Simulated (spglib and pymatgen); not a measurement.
Space group I4/mcm (No. 140); a = b = 8.4772 Å, c = 14.5788 Å, α = β = γ = 90.00°

```json
[
 {"atom": "Ba", "site": "8h", "symmetry": "m.2m", "x": "0.3449", "y": "0.1551", "z": "0.0000"},
 {"atom": "Ba", "site": "4a", "symmetry": "422", "x": "0.0000", "y": "0.0000", "z": "0.2500"},
 {"atom": "In", "site": "4b", "symmetry": "-42m", "x": "0.0000", "y": "0.5000", "z": "0.2500"},
 {"atom": "S", "site": "16l", "symmetry": "..m", "x": "0.1572", "y": "0.3428", "z": "0.1421"},
 {"atom": "Cl", "site": "4c", "symmetry": "4/m..", "x": "0.0000", "y": "0.0000", "z": "0.0000"}
]
```

Problem. What layers does a cut along (001) meet, and what is the surface unit cell?

Solution. Surface mesh 8.477 Å × 8.477 Å, angle 90.0°, area 71.86 Å². The stacking repeats (up to a lateral shift) every 7.289 Å. Layers (atoms within 0.1 Å grouped), per mesh:

```
layer  height (Å)    atoms  gap to next (Å)
-----  ----------  -------  ---------------
1            0.00       S4             1.57
2            1.57  Ba2 In2             1.57
3            3.15       S4             2.07
4            5.22  Ba4 Cl2             2.07
```

Coordinates from mp-1205371 of the Materials Project (computed, not measured). Analysis: spglib and pymatgen, 0.01 Å.
